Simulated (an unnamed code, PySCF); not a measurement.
ZrOBr, SMILES [O]=[Zr][Br] (connectivity only; charge and spin as stated), neutral, multiplicity 2. Atoms are numbered in the order given.

```xyz
3

Zr     0.2532     0.9441     0.0000
O     -1.2894     1.7061     0.0000
Br    -0.0168    -1.5509     0.0000
```
Charge 0, spin multiplicity 2.

The structure is a stationary point at PBE0-D3(BJ)/def2-TZVP. The multiplicity is an assumed one; other spin states were not compared. The def2 effective core potentials stand for the cores of Zr; spin–orbit coupling is left out.

Two levels are set side by side: PBE-D3(BJ)/def2-TZVP (unnamed code) and PBE0-D3(BJ)/def2-TZVP (unnamed code). Each level has its own optimised geometry; the coordinates shown are those of the second. Frequencies come from the Hessian of PySCF at each geometry. Differences are taken from unrounded values.

| quantity | PBE0-D3(BJ) | PBE-D3(BJ) | PBE-D3(BJ) minus PBE0-D3(BJ) |
|---|---|---|---|
| mean bond length (Å) | 2.115 | 2.126 | 0.011 |
| bond Zr1–O2 (Å) | 1.721 | 1.741 | 0.020 |
| bond Zr1–Br3 (Å) | 2.510 | 2.512 | 0.002 |
| highest harmonic wavenumber (cm⁻¹) | 990 | 943 | -47 |
| mean harmonic wavenumber (cm⁻¹) | 476 | 459 | -17 |
| zero-point energy (kcal/mol) | 2.04 | 1.97 | -0.07 |

Exact exchange shortens and stiffens bonds; PBE has none. Differences between two approximate levels are no errors against the true value.
